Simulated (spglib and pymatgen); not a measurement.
# Sr₂NdGaCu₂O₇ structure problem

```cif
data_Cu4Ga2Nd2O14Sr4
_chemical_formula_sum 'Sr4 Nd2 Ga2 Cu4 O14'
_space_group_name_H-M_alt 'P 1'
_space_group_IT_number 1
_cell_length_a 12.28242
_cell_length_b 12.28242
_cell_length_c 12.28242
_cell_angle_alpha 37.125
_cell_angle_beta 153.697
_cell_angle_gamma 154.271
loop_
_space_group_symop_operation_xyz
  'x, y, z'
loop_
_atom_site_label
_atom_site_type_symbol
_atom_site_fract_x
_atom_site_fract_y
_atom_site_fract_z
_atom_site_occupancy
Sr1 Sr 0.01950 0.65300 0.67170 1
Sr2 Sr 0.98130 0.34780 0.32830 1
Sr3 Sr 0.01950 0.84780 0.86650 1
Sr4 Sr 0.98130 0.15300 0.13350 1
Nd1 Nd 0.99920 0.49920 0.50000 1
Nd2 Nd 0.99920 0.99920 0.00000 1
Ga1 Ga 0.46170 0.28250 0.67920 1
Ga2 Ga 0.60330 0.78250 0.32080 1
Cu1 Cu 0.49710 0.07360 0.57390 1
Cu2 Cu 0.49970 0.92320 0.42610 1
Cu3 Cu 0.49710 0.42320 0.92350 1
Cu4 Cu 0.49970 0.57360 0.07650 1
O1 O 0.00100 0.13100 0.37000 1
O2 O 0.76100 0.63100 0.63000 1
O3 O 0.99830 0.81630 0.31720 1
O4 O 0.49910 0.68110 0.68280 1
O5 O 0.99830 0.18110 0.68200 1
O6 O 0.49910 0.31630 0.31800 1
O7 O 0.99760 0.31470 0.81350 1
O8 O 0.50120 0.18410 0.18650 1
O9 O 0.99760 0.68410 0.18290 1
O10 O 0.50120 0.81470 0.81710 1
O11 O 0.41950 0.64380 0.13070 1
O12 O 0.51310 0.28880 0.86930 1
O13 O 0.41950 0.78880 0.27570 1
O14 O 0.51310 0.14380 0.72430 1
```

**Question.** Reduce this cell to its standard setting and name the space group.

**Answer.** Orthorhombic, point group mm2, Pearson symbol oI52; the primitive cell holds 26 atoms. Sites, in one of the equivalent choices of origin:

Space group Ima2 (No. 46); a = 23.287 Å, b = 5.589 Å, c = 5.469 Å, α = β = γ = 90.00°

```tsv
atom	site	symmetry	x	y	z
Sr	8c	1	0.1526	0.4809	0.4996
Nd	4a	..2	0.0000	0.0000	0.0008
Ga	4b	m..	0.7500	0.0708	0.4675
Cu	8c	1	0.0752	0.5013	0.0016
O	4b	m..	0.7500	0.1200	0.1190
O	8c	1	0.0676	0.7504	0.2513
O	8c	1	0.0653	0.2482	0.2506
O	8c	1	0.1775	0.4532	0.0337
```

Structure: Materials Project mp-541323, relaxed with DFT. Worked out with spglib and pymatgen to 0.01 Å.
